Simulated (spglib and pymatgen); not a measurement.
Simulated powder pattern, Fe Kα, λ = 1.93735 Å (kinematic, ideal powder, no thermal factors, no anomalous dispersion; the 14 strongest lines at most, above 1 %, up to 2θ = 90°):

```tsv
2θ (°)	I/Imax (%)
27.49	55
31.77	12
34.77	18
39.27	53
42.50	100
51.36	29
56.74	12
64.18	24
66.37	9.1
66.51	23
73.27	8.7
73.40	26
79.92	15
84.44	5.6
```

Q: Which structure gives this pattern?
A) TlSe, I4/mcm (No. 140), a = b = 8.1542 Å, c = 7.0788 Å, α = β = γ = 90.00°
B) TlBr, Cmcm (No. 63), a = 4.4195 Å, b = 12.4445 Å, c = 4.9718 Å, α = β = γ = 90.00°
C) TlCl, Fm-3m (No. 225), a = b = c = 6.4391 Å, α = β = γ = 90.00°
D) TlF, P4/nmm, origin choice 1 (No. 129), a = b = 3.6889 Å, c = 6.2236 Å, α = β = γ = 90.00°

A: A, TlSe, I4/mcm (No. 140), a = b = 8.1542 Å, c = 7.0788 Å, α = β = γ = 90.00°

Other candidates: TlBr, DFT-relaxed, Materials Project mp-568949; TlCl, DFT-relaxed, Materials Project mp-569639; TlF, DFT-relaxed, Materials Project mp-557835.

The structure is the DFT-relaxed one (GGA, GGA+U or r2SCAN) of Materials Project entry mp-1836. (spglib and pymatgen; tolerance 0.01 Å.)
